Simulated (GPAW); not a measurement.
Entries from a set of simulations; values are calculated unless marked as measured.

```xyz
3
Lattice="3.565 0.000 0.000 -1.782 3.087 0.000 0.000 0.000 14.300" Properties=species:S:1:pos:R:3 subject="HfS2 (1T monolayer): G0W0 with GPAW, start to end" method="DFT, LDA, plane waves, PAW (and 1 further level or step)" program="GPAW 26.7.0" settings_of_one_run="cutoff 550 eV, GPAW PAW setups 1.2.1 data release, 9×9×1 k-mesh" cost="5 runs, 4.9 min in all on 16 MPI ranks of Arm Neoverse V2, shared host (the runs of this entry)" notes="Values taken over the cell’s volume include its vacuum. The start is a generated structure, not a measured one. Limits: no spin-orbit coupling. Bands and cutoff are finite, so the gap is not at the basis limit. The miss can reach some tenths of an eV and take either sign; the mesh is an error of its own." lda_gap="1.00 eV, indirect" g0w0_gap_on_the_mesh="2.41 eV" gw_settings="12×12×1 mesh, 166 bands, screening to 60 eV, full frequency, Hilbert transform" known_limits="not at the basis limit; no spin-orbit coupling"
Hf    0.000    0.000    7.150
S     0.000    2.058    8.589
S     1.782    1.029    5.711
```

[Paths, hosts, dates, memory and timing lines, banners, echoed tables and standing remarks are left out of the program output.]

[Logs are printed without paths, hosts, clocks, repeated set-up lines and the standing remarks that a program may print on its own settings, such as how far it seeks lower states.]

[Runs of the session that timed out or met a known fault of the program may be left out.]

[Hosts, paths, dates, database ids (printed as entryN), source tags and the programs' standing remarks are cut or masked in the printed files.]
